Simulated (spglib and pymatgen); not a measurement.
## K2PbO3: one structure

```
CELL_PARAMETERS angstrom
      6.02354     0.00000     0.00000
      0.00000    10.57764     0.00000
      0.00000     0.00000     6.96997
ATOMIC_POSITIONS crystal
  K  0.76846 0.91419 0.38800
  K  0.23154 0.08581 0.61200
  K  0.73154 0.08581 0.88800
  K  0.26846 0.91419 0.11200
  K  0.26846 0.58581 0.11200
  K  0.73154 0.41419 0.88800
  K  0.23154 0.41419 0.61200
  K  0.76846 0.58581 0.38800
  Pb 0.73223 0.75000 0.84914
  Pb 0.26777 0.25000 0.15086
  Pb 0.76777 0.25000 0.34914
  Pb 0.23223 0.75000 0.65086
  O  0.99472 0.88458 0.78157
  O  0.00528 0.11542 0.21843
  O  0.50528 0.11542 0.28157
  O  0.49472 0.88458 0.71843
  O  0.49472 0.61542 0.71843
  O  0.50528 0.38458 0.28157
  O  0.00528 0.38458 0.21843
  O  0.99472 0.61542 0.78157
  O  0.12597 0.75000 0.37382
  O  0.87403 0.25000 0.62618
  O  0.37403 0.25000 0.87382
  O  0.62597 0.75000 0.12618
```

Determine the space group and list the independent atoms.

Orthorhombic, point group mmm, Pearson symbol oP24; the primitive cell holds 24 atoms. Sites, in one of the equivalent choices of origin:

Space group Pnma (No. 62); a = 6.0235 Å, b = 10.5776 Å, c = 6.9700 Å, α = 90.00°, β = 90.00°, γ = 90.00°

```
atom  site  symmetry       x       y       z
----  ----  --------  ------  ------  ------
K       8d         1  0.2315  0.0858  0.6120
Pb      4c       .m.  0.2678  0.2500  0.1509
O       8d         1  0.0053  0.1154  0.2184
O       4c       .m.  0.1260  0.7500  0.3738
```

Coordinates from mp-504935 of the Materials Project (computed, not measured). Analysis: spglib and pymatgen, 0.01 Å.
